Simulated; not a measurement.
Eight cases of bond dissociation energy of first-row species (electronic energies, kJ/mol), geometries: B3LYP-D3(BJ)/def2-TZVP. Functionals by the program in def2-TZVPD; columns hold the difference against the high level (AFQMC by cisd_afqmc): A = CCSD(T)/CBS(cc-pVTZ,cc-pVQZ) + [CCSDT(Q) - CCSD(T)]/cc-pVDZ + core + X2C. The cases were drawn at random from those of this class that have a high level and all functionals, leaving out states under which another spin lies or may lie. Left out are anions, K, Ca, elements past Kr, ionisation of Li, Na and Mg, pi-pi* triplets of linear molecules and other triplets made from a closed-shell parent. Runs that doubt their state, and full CI more than 15 mEh from coupled cluster, are set aside; a case stays where another high level and all functionals remain. AFQMC serves as high level only in triple zeta or larger, with a steady walk, a bar under 0.8 kcal/mol and agreement with other high levels or trials where they ran; where none ran, an unstable determinant or (outside 3d species) a high T1 diagnostic also bars it, so strongly correlated cases are thinned. No case was kept or dropped by the size of a functional's miss. Each difference is the functional minus the high level; affinities count positive where energy is released, gaps as the second state minus the first. Radicals and triplets start from unrestricted determinants; spin-orbit coupling is neglected. CBS(X,Y): correlation extrapolated as X^-3, Hartree-Fock from the larger set. A bracket is a step between two methods taken in the basis named. Functionals run without relativity, which enters their misses. '+ core + X2C': CCSD(T) terms for core correlation (cc-pwCVTZ) and scalar relativity (cc-pVTZ-DK). For partners of very few electrons the exact lower level stands in for a higher one. The restricted determinant of C4H4 (C#CC=C, singlet) is unstable towards broken spin symmetry in at least one set run. The UHF reference of C2H ([C]#C, doublet) is spin-contaminated (<S^2> up to 0.36 over the pure value in the sets run). The UHF reference of C2H3 ([CH]=C, doublet) is spin-contaminated (<S^2> up to 0.19 over the pure value in the sets run). The UHF reference of CN ([C]#N, doublet) is spin-contaminated (<S^2> up to 0.37 over the pure value in the sets run). The UHF reference of C2H4N ([CH]=NC, doublet) is spin-contaminated (<S^2> up to 0.07 over the pure value in the sets run). The UHF reference of C2H3O2 ([CH2]C(=O)O, doublet) is spin-contaminated (<S^2> up to 0.06 over the pure value in the sets run).

```csv
case,level,value
"C3H8 (propane, SMILES C(C)C) → C3H7 (SMILES C[CH]C, doublet) + H (doublet)",A,445.2
"C4H4 (but-1-en-3-yne, SMILES C#CC=C) → C2H (SMILES [C]#C, doublet) + C2H3 (SMILES [CH]=C, doublet)",A,596.3
"C3H4O (SMILES C#CCO) → C2H (SMILES [C]#C, doublet) + CH3O (SMILES [CH2]O, doublet)",A,521.3
"C3H5N (propanenitrile, SMILES CCC#N) → C2H5 (SMILES [CH2]C, doublet) + CN (SMILES N#[C], doublet)",A,526.2
"C2H5N (SMILES C=NC) → C2H4N (SMILES [CH]=NC, doublet) + H (doublet)",A,434.8
"C3H8O (SMILES CCOC) → CH3O (SMILES C[O], doublet) + C2H5 (SMILES [CH2]C, doublet)",A,386.9
"C2H4O2 (SMILES CC(=O)O) → C2H3O2 (SMILES [CH2]C(=O)O, doublet) + H (doublet)",A,444.3
"C3H6O (SMILES CC(=O)C) → C2H3O (SMILES [C](C)=O, doublet) + CH3 (SMILES [CH3], doublet)",A,374.9
```

Predict the difference of PBE, wB97M-V, B3LYP for each case and sum up.


| case | PBE | wB97M-V | B3LYP |
|---|---|---|---|
| C3H8 (propane, SMILES C(C)C) → C3H7 (SMILES C[CH]C, doublet) + H (doublet) | -25.0 | -5.2 | -16.8 |
| C4H4 (but-1-en-3-yne, SMILES C#CC=C) → C2H (SMILES [C]#C, doublet) + C2H3 (SMILES [CH]=C, doublet) | 6.9 | 13.1 | -8.1 |
| C3H4O (SMILES C#CCO) → C2H (SMILES [C]#C, doublet) + CH3O (SMILES [CH2]O, doublet) | -3.1 | 10.8 | -16.5 |
| C3H5N (propanenitrile, SMILES CCC#N) → C2H5 (SMILES [CH2]C, doublet) + CN (SMILES N#[C], doublet) | -6.6 | 26.6 | -9.9 |
| C2H5N (SMILES C=NC) → C2H4N (SMILES [CH]=NC, doublet) + H (doublet) | -23.9 | -2.8 | -13.9 |
| C3H8O (SMILES CCOC) → CH3O (SMILES C[O], doublet) + C2H5 (SMILES [CH2]C, doublet) | -26.6 | -9.6 | -44.0 |
| C2H4O2 (SMILES CC(=O)O) → C2H3O2 (SMILES [CH2]C(=O)O, doublet) + H (doublet) | -20.9 | -4.1 | -15.1 |
| C3H6O (SMILES CC(=O)C) → C2H3O (SMILES [C](C)=O, doublet) + CH3 (SMILES [CH3], doublet) | -13.2 | 0.7 | -30.8 |
PBE: mean -14.0, mean absolute 15.8, median absolute 17.1, largest -26.6; wB97M-V: mean +3.7, mean absolute 9.1, median absolute 7.4, largest +26.6; B3LYP: mean -19.4, mean absolute 19.4, median absolute 15.8, largest -44.0 kJ/mol. PBE lies above in 1 and below in 7 of the eight.
